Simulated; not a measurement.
**MgI2 (1T monolayer): G0W0 under other settings**

A base run on MgI2 (1T monolayer), then changed inputs.

Program: an electronic-structure code. Level of theory: G0W0 on PBEsol, plane waves, PAW. Results are calculated unless marked as measured.

### Step 1. The starting structure

The cell holds 3 atoms: 1 Mg and 2 I. Cell: a = 4.072 Å, b = 4.072 Å, c = 29.900 Å, α = 90.0°, β = 90.0°, γ = 120.0°. It derives from I2Mg1. Vacuum lies along c.

The structure was relaxed with PBEsol-D3(BJ). The runs that relaxed it are not among those shown. Spin-orbit coupling is left out unless a step names it. The default PAW set here is soft_2. Its files were made with PBE. The Coulomb interaction is cut off across the vacuum.

### Step 2. The base run: 3×3×1 mesh, 510 empty bands, screening to 65 eV

G0W0 replaces the xc potential by the self-energy, built once from these orbitals. Only a window of levels is corrected, while the sums run over the empty bands that the input names.

Input file input.yaml:

```yaml
crystal:
  lattice:
    - [4.0722385127, 0.0, 0.0]
    - [-2.0361192563, 3.5266620022, 0.0]
    - [0.0, 0.0, 29.9]
  atoms:
    - { symbol: Mg, position: [0.0, 0.0, 0.5] }
    - { symbol: I, position: [0.3333333333, 0.6666666667, 0.5561655048] }
    - { symbol: I, position: [0.6666666667, 0.3333333333, 0.4438344952] }
  periodic: [true, true, false]
kpoints:
  mp_grid: { grid: [3, 3, 1] }
hamiltonian:
  xc: pbesol
scf:
  occupations: { method: fixed }
  convergence: { dr2_threshold: 1.0e-10 }
gw:
  n_empty_bands: 510
  ecut_chi: 65.0
  qp_bands: [v2, c2]
  qp_kpoints: band_edges
  screening: { model: contour_deformation }
```

Command:

```sh
$ dft run input.yaml --threads 8 --pin off --max-ram 17510MiB --backend cpu --events-out ev --progress --plain --runs-dir out
```

Numbers of over 12 decimals in the logs are rounded to 6 here.

Log:

```text
Engine: dft, aarch64-unknown-linux-gnu
Pseudopotentials: kind: paw
Pseudopotential: Mg, paw, valence charge 10, recommended cutoff 420 eV (normal), Mg.paw
Pseudopotential: I, paw, valence charge 17, recommended cutoff 420 eV (normal), I.paw
Functional definition: PBEsol
  exchange = pbesol_x
  correlation = pbesol_c
Crystal: 3 atoms, lattice volume = 429.406 Å³
Basis set: ecut = 420 eV, 8355 PW (Γ)
Bands: 27, of which v1, the nominal top of the filled ones, is band 22 counted from 1 (21 counted from 0)
Symmetry: 12 space group operations
Space group: P-3m1 (ITA 164), of the structure as read, at distance tolerance 7.5e-5 Å
k-points: 3 of 9
Non-local potential: Mg, projectors of the file, l = 0: 3, l = 1: 2, l = 2: 1
Non-local potential: I, projectors of the file, l = 0: 2, l = 1: 2, l = 2: 2, l = 3: 2
PAW form: soft (Blöchl's): semilocal exchange-correlation on the pseudo side does not see the compensation charge
PAW frozen core: Mg, regenerated for the run's functional, and the local potential with it (the file was generated under x = pbe(κ = 0.804, μ = 0.219515), c = pbe(β = 0.066725))
PAW frozen core: I, regenerated for the run's functional, and the local potential with it (the file was generated under x = pbe(κ = 0.804, μ = 0.219515), c = pbe(β = 0.066725))
PAW one-centre angular grid: Mg, 110 points (default); XC on 64 Gauss nodes
PAW one-centre angular grid: I, 590 points (default); XC on 64 Gauss nodes
Initial density: superposition of atomic densities (neutral atoms: chi_scale 0, normalization atom), corrected by the library's trained network
Initial wavefunctions: pseudopotential atomic-orbital guess
Functional: x = pbesol(κ = 0.804, μ = 0.123457), c = pbesol(β = 0.046)
SCF iter   1: F=—  HF=-16779.628336 eV  |F-HF|=—  |Δ(HF+E_count)|=         —  Δρ=9.72e-4  dr2=3.99e-3  ethr=1.77e-3  ⟨swp⟩=9.0  Hψ=407  notcnv=0  defer=8
preconditioner: auto → Resta (q_TF=auto, 1.866 Å⁻¹)  ε∞=1.5  [insulator: Δε(μ)=4.038 eV  Ē_g=10.255 eV  n_scr=46 (ndim 8)  ℏωp=7.2 eV  f_vac=0.755  ε∞_Penn≈1.5  vacuum switching on, ρ_ref=7.6e-3 e/Å³]
SCF iter   2: F=—  HF=-16779.624608 eV  |F-HF|=—  |Δ(HF+E_count)|=   3.73e-3  Δρ=3.90e-4  dr2=3.74e-4  ethr=9.06e-6  ⟨swp⟩=5.7  Hψ=229  notcnv=0  defer=9
SCF iter   3: F=—  HF=-16779.624840 eV  |F-HF|=—  |Δ(HF+E_count)|=   2.32e-4  Δρ=1.28e-4  dr2=6.71e-5  ethr=8.51e-7  ⟨swp⟩=2.3  Hψ=151  notcnv=0  defer=8
SCF iter   4: F=—  HF=-16779.624913 eV  |F-HF|=—  |Δ(HF+E_count)|=   7.25e-5  Δρ=3.89e-5  dr2=8.93e-6  ethr=1.53e-7  ⟨swp⟩=4.0  Hψ=162  notcnv=0  defer=8
SCF iter   5: F=—  HF=-16779.624925 eV  |F-HF|=—  |Δ(HF+E_count)|=   1.21e-5  Δρ=1.03e-5  dr2=1.16e-6  ethr=2.03e-8  ⟨swp⟩=3.7  Hψ=141  notcnv=0  defer=8
SCF iter   6: F=—  HF=-16779.624926 eV  |F-HF|=—  |Δ(HF+E_count)|=   7.37e-7  Δρ=3.06e-6  dr2=8.13e-8  ethr=2.63e-9  ⟨swp⟩=3.0  Hψ=112  notcnv=0  defer=9
SCF iter   7: F=—  HF=-16779.624926 eV  |F-HF|=—  |Δ(HF+E_count)|=   2.09e-7  Δρ=3.48e-7  dr2=3.68e-10  ethr=1.85e-10  ⟨swp⟩=3.3  Hψ=133  notcnv=0  defer=8
SCF iter   8: F=-16779.624926 eV  HF=-16779.624926 eV  |F-HF|=3.64e-11  |Δ(HF+E_count)|=   5.49e-9  Δρ=7.32e-8  dr2=2.75e-11  ethr=1.00e-12  ⟨swp⟩=27.7  Hψ=662  notcnv=0
SCF 1 converged in 8 iterations: F = -16779.624926 eV  dr2 = 2.75e-11
[...]
NSCF: frozen V_eff on 3 k-points
G₀W₀ screening: q 1/3
[... further progress lines ...]
NSCF: frozen V_eff on 1 k-points
SCF converged after 8 iterations
Free energy (F): -16779.624926 eV
Harris-Foulkes:  -16779.624926 eV  (|F-HF|=3.64e-11)
Internal energy: -16779.624926 eV  (E = F + TS)
E sigma→0 (E₀):  -16779.624926 eV
Fermi energy:    -6.235290 eV
--- Per-component energies (eV) ---
  E_band       = -1611.745281
  E_kinetic    = 455.980691
  E_local      = -74707.265910  (includes V_loc(G=0)·N_el)
  E_nonlocal   = -80.622866
  E_hartree    = 36939.271915
  E_xc         = -283.304407
  E_vxc        = -294.442131  (∫ρ·V_xc dr)
  E_paw        = -9756.085255  (= ΣΔE_a)
  E_vpaw       = -863.939669  (= ΣTr[D̂ρ^β])
  E_aug_tail   = 0.000016  (compensation charges beyond the density's cutoff)
  E_ewald      = 30651.517744
  E_core_change = 0.883146  (= ΣΔE_core)
  E_smearing   = -0.000000  (= −TS)
  E_closure    = 0.000000  (closes the sum)
  Σ components = -16779.624926   (vs F -16779.624926, Δ=0.00e0)
--- Band table (eV) ---
  k-point 0: bands = [... 18 lower, -6.5207, -6.5207, -6.2353, -6.2353, -2.1272, -1.3892 (-1.3892°), -0.3195 (-0.3295°), -0.2601, ... 1 higher]
  k-point 1: bands = [... 18 lower, -7.9763, -7.2980, -6.9814, -6.6318, -2.1970, -0.9062, -0.4174 (-0.4174°), 0.5296, ... 1 higher]
  k-point 2: bands = [... 18 lower, -8.9179, -8.4206, -7.1797, -7.1797, -1.8677, 0.0205, 0.0205, 1.7434, ... 1 higher]
  ° read free of the cell's end (the report's vacuum.weakly_bound_levels)
--- G₀W₀: contour deformation, 6 samples at zero and on the imaginary axis and 1 off it, 9 q-points, 510 empty bands' worth ---
  eigenvalues of the whole cell's RPA ε∞ on this k-mesh (on a slab, of 1 + 4πα/V) = 1.1663, 2.0388, 2.0388; static W/v taken at q = 0 is 0.622618
  gw.qp_kpoints: band_edges: 3 of 3 stored k-points solved, in 1 pass; an edge of the gap read off the rows below is read off those points alone
    ik  band        ε_KS         Σx   Σc(E_QP)       V_xc       Z   E_QP_lin       E_QP  E_QP is
     0    21     -6.2353   -18.0252     1.7359   -15.2353  0.7883    -7.3075    -7.2893  root
     0    22     -6.2353   -18.0252     1.7359   -15.2353  0.7883    -7.3075    -7.2893  root
     0    23     -2.1272    -6.3047    -3.2064   -10.4371  0.8225    -1.1889    -1.2012  root
     0    24     -1.3892    -5.5693    -3.5755   -10.1038  0.8097    -0.4160    -0.4303  root
     1    21     -6.9814   -17.0418     1.7692   -14.1633  0.7865    -8.1122    -8.0907  root
     1    22     -6.6318   -17.6428     1.7906   -14.7689  0.7856    -7.7352    -7.7150  root
     1    23     -2.1970    -6.3033    -3.4060   -10.6495  0.8068    -1.2437    -1.2568  root
     1    24     -0.9062    -4.5333    -3.2148    -8.5398  0.8204    -0.1052    -0.1144  root
     2    21     -7.1797   -16.9920     1.8246   -14.0392  0.7836    -8.3307    -8.3078  root
     2    22     -7.1797   -16.9920     1.8246   -14.0392  0.7836    -8.3307    -8.3078  root
     2    23     -1.8677    -6.8115    -3.3093   -11.0666  0.8064    -0.9085    -0.9218  root
     2    24      0.0205    -5.3658    -3.3166    -9.5617  0.8118     0.9124     0.8998  root
```

Run time: 31 s. Hardware: 8 threads of Arm Neoverse V1, shared host; peak memory 2.7 GiB; 3.6 min of CPU time.

Reading the cycles: dr2 is the Hartree energy of the density residual (eV), the measure of convergence; HF is the Harris–Foulkes estimate of the energy, which meets the free energy F at convergence.

This step gave:

* bands summed: 532
* plane waves in the screening matrix: 525
* q-points in the mesh: 9
* G0W0 gap on the mesh: 6.033 eV
* k of the valence top: 0, 0, 0
* k of the conduction bottom: 0, 0.3333, 0
* starting gap on the mesh: 4.038 eV
* Z at the valence top: 0.7883
* Z at the conduction bottom: 0.8068
* least direct G0W0 gap on the computed points: 6.088 eV

The gap on the mesh goes from 4.04 eV to 6.03 eV, a correction of +1.99 eV. Between the two edge states, bare exchange in place of the xc potential would open the gap by 7.14 eV, and correlation takes back 5.14 eV.

### Step 3. Variant: no symmetry

Changes to input.yaml since step 2:

```diff
@@ -10,2 +10,3 @@
   periodic: [true, true, false]
+  symmetry: { detect: false }
 kpoints:
@@ -16,6 +17,5 @@
   occupations: { method: fixed }
-  convergence: { dr2_threshold: 1.0e-10 }
 gw:
-  n_empty_bands: 510
-  ecut_chi: 65.0
+  n_empty_bands: 453
+  ecut_chi: 60
   qp_bands: [v2, c2]
```

Log:

```text
[...]
Crystal: 3 atoms, lattice volume = 429.406 Å³
Basis set: ecut = 420 eV, 8355 PW (Γ)
Bands: 27, of which v1, the nominal top of the filled ones, is band 22 counted from 1 (21 counted from 0)
Symmetry: 1 space group operations
k-points: 5 of 9 (time reversal used)
[...]
SCF iter   1: F=—  HF=-16779.628666 eV  |F-HF|=—  |Δ(HF+E_count)|=         —  Δρ=9.62e-4  dr2=4.02e-3  ethr=1.77e-3  ⟨swp⟩=9.0  Hψ=735  notcnv=0  defer=14
[...]
SCF iter   7: F=-16779.624926 eV  HF=-16779.624926 eV  |F-HF|=4.65e-8  |Δ(HF+E_count)|=   1.13e-7  Δρ=1.46e-6  dr2=3.74e-8  ethr=2.27e-10  ⟨swp⟩=26.4  Hψ=1019  notcnv=0
SCF 1 converged in 7 iterations: F = -16779.624926 eV  dr2 = 3.74e-8
[...]
NSCF: frozen V_eff on 5 k-points
G₀W₀ screening: q 1/5
[... further progress lines ...]
[...]
SCF converged after 7 iterations
Free energy (F): -16779.624926 eV
[...]
Internal energy: -16779.624926 eV  (E = F + TS)
E sigma→0 (E₀):  -16779.624926 eV
Fermi energy:    -6.235269 eV
[...]
--- Band table (eV; the first three rows and the last of 5) ---
  k-point 0: bands = [... 18 lower, -6.5207, -6.5207, -6.2353, -6.2353, -2.1272, -1.3892 (-1.3892°), -0.3170 (-0.3270°), -0.2578, ... 1 higher]
  k-point 1: bands = [... 18 lower, -7.9763, -7.2980, -6.9814, -6.6318, -2.1970, -0.9061, -0.4174 (-0.4174°), 0.5299, ... 1 higher]
  k-point 2: bands = [... 18 lower, -7.9763, -7.2980, -6.9814, -6.6318, -2.1970, -0.9061, -0.4174 (-0.4174°), 0.5299, ... 1 higher]
  k-point 4: bands = [... 18 lower, -7.9763, -7.2980, -6.9814, -6.6318, -2.1970, -0.9061, -0.4174 (-0.4174°), 0.5299, ... 1 higher]
  ° read free of the cell's end (the report's vacuum.weakly_bound_levels)
[...]
0    21     -6.2353   -18.0252     1.7828   -15.2353  0.7890    -7.2589    -7.2424  root
     0    22     -6.2353   -18.0252     1.7828   -15.2353  0.7890    -7.2589    -7.2424  root
     0    23     -2.1272    -6.3050    -3.1867   -10.4376  0.8225    -1.1684    -1.1813  root
     0    24     -1.3892    -5.5694    -3.5568   -10.1039  0.8098    -0.3967    -0.4115  root
     1    21     -6.9814   -17.0418     1.8063   -14.1633  0.7872    -8.0735    -8.0535  root
     1    22     -6.6318   -17.6428     1.8354   -14.7689  0.7863    -7.6885    -7.6701  root
     1    23     -2.1970    -6.3033    -3.3823   -10.6495  0.8069    -1.2193    -1.2331  root
     1    24     -0.9061    -4.5334    -3.1986    -8.5401  0.8205    -0.0885    -0.0981  root
[...]
4    21     -6.9814   -17.0418     1.8063   -14.1633  0.7872    -8.0735    -8.0535  root
     4    22     -6.6318   -17.6428     1.8354   -14.7689  0.7863    -7.6885    -7.6701  root
     4    23     -2.1970    -6.3033    -3.3823   -10.6495  0.8069    -1.2193    -1.2331  root
     4    24     -0.9061    -4.5335    -3.1986    -8.5401  0.8205    -0.0885    -0.0981  root
```

It took 1.8 min on 8 threads; peak memory 6.3 GiB.

The G0W0 gap on the mesh is 6.009 eV.

Against the base:

| setting | base | variant |
| --- | --- | --- |
| empty bands | 510 | 453 |
| screening cutoff (eV) | 65.0 | 60 |
| symmetry detection | - | false |

| quantity | variant | base |
| --- | --- | --- |
| starting gap on the mesh | 4.038 | 4.038 |
| G0W0 gap on the mesh | 6.009 | 6.033 |
| least direct G0W0 gap on the computed points | 6.061 | 6.088 |
| Z at the valence top | 0.789 | 0.788 |
| Z at the conduction bottom | 0.807 | 0.807 |

### Step 4. Results

| Property | Result |
| --- | --- |
| base | 6.03 eV, 31 s |
| no symmetry | 6.01 eV, 1.8 min |

What this shows: No symmetry: the gap moves by −0.02 eV and the time by a factor of 3.5. The variant differs from the base in empty bands, screening cutoff and symmetry detection together, so the change can't be laid to one of them. Symmetry itself changes the cost, not the physics. All runs here use a coarse mesh and modest cutoffs; they test settings and are not final values. The mesh in the plane is coarse for a sheet; gap and any exciton binding can still move on denser ones. The many-body steps are scalar-relativistic: spin-orbit coupling is not in them.

[Paths, hosts, dates, memory and timing lines, banners, echoed tables and standing remarks are left out of the program output.]

[Logs are printed without paths, hosts, clocks, repeated set-up lines and the standing remarks that a program may print on its own settings, such as how far it seeks lower states.]

[Runs of the session that timed out or met a known fault of the program may be left out.]

[Cells called generated may have been cut or substituted from an entry of the Crystallography Open Database or the Materials Project.]

[Hosts, paths, dates, database ids (printed as entryN), source tags and the programs' standing remarks are cut or masked in the printed files.]
